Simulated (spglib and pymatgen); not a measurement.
## InI₂ structure problem

```yaml
crystal:
  lattice:
    - [8.50177, 0.00000, 0.00000]
    - [0.00000, 11.11268, 0.00000]
    - [0.00000, 0.00000, 11.35056]
  atoms:
    - { symbol: In, position: [0.25000, 0.00000, 0.67826] }
    - { symbol: In, position: [0.75000, 0.00000, 0.32174] }
    - { symbol: In, position: [0.25000, 0.50000, 0.82174] }
    - { symbol: In, position: [0.75000, 0.50000, 0.17826] }
    - { symbol: In, position: [0.65140, 0.25000, 0.75000] }
    - { symbol: In, position: [0.34860, 0.75000, 0.25000] }
    - { symbol: In, position: [0.84860, 0.75000, 0.75000] }
    - { symbol: In, position: [0.15140, 0.25000, 0.25000] }
    - { symbol: I, position: [0.50899, 0.95388, 0.81623] }
    - { symbol: I, position: [0.49101, 0.04612, 0.18377] }
    - { symbol: I, position: [0.99101, 0.04612, 0.81623] }
    - { symbol: I, position: [0.00899, 0.95388, 0.18377] }
    - { symbol: I, position: [0.50899, 0.54612, 0.68377] }
    - { symbol: I, position: [0.49101, 0.45388, 0.31623] }
    - { symbol: I, position: [0.99101, 0.45388, 0.68377] }
    - { symbol: I, position: [0.00899, 0.54612, 0.31623] }
    - { symbol: I, position: [0.34297, 0.19415, 0.54673] }
    - { symbol: I, position: [0.65703, 0.80585, 0.45327] }
    - { symbol: I, position: [0.15703, 0.80585, 0.54673] }
    - { symbol: I, position: [0.84297, 0.19415, 0.45327] }
    - { symbol: I, position: [0.34297, 0.30585, 0.95327] }
    - { symbol: I, position: [0.65703, 0.69415, 0.04673] }
    - { symbol: I, position: [0.15703, 0.69415, 0.95327] }
    - { symbol: I, position: [0.84297, 0.30585, 0.04673] }
```

Write the same structure as an XYZ file.


```xyz
24
Lattice="8.5018 0.0000 0.0000 0.0000 11.1127 0.0000 0.0000 0.0000 11.3506" Properties=species:S:1:pos:R:3 pbc="T T T"
In     2.1254     0.0000     7.6986
In     6.3763     0.0000     3.6519
In     2.1254     5.5563     9.3272
In     6.3763     5.5563     2.0234
In     5.5381     2.7782     8.5129
In     2.9637     8.3345     2.8376
In     7.2146     8.3345     8.5129
In     1.2872     2.7782     2.8376
I      4.3273    10.6002     9.2647
I      4.1745     0.5125     2.0859
I      8.4253     0.5125     9.2647
I      0.0764    10.6002     2.0859
I      4.3273     6.0689     7.7612
I      4.1745     5.0438     3.5894
I      8.4253     5.0438     7.7612
I      0.0764     6.0689     3.5894
I      2.9159     2.1575     6.2057
I      5.5859     8.9552     5.1449
I      1.3350     8.9552     6.2057
I      7.1667     2.1575     5.1449
I      2.9159     3.3988    10.8201
I      5.5859     7.7139     0.5304
I      1.3350     7.7139    10.8201
I      7.1667     3.3988     0.5304
```

The structure is the DFT-relaxed one (GGA, GGA+U or r2SCAN) of Materials Project entry mp-29312. By spglib and pymatgen, symprec 0.01 Å.
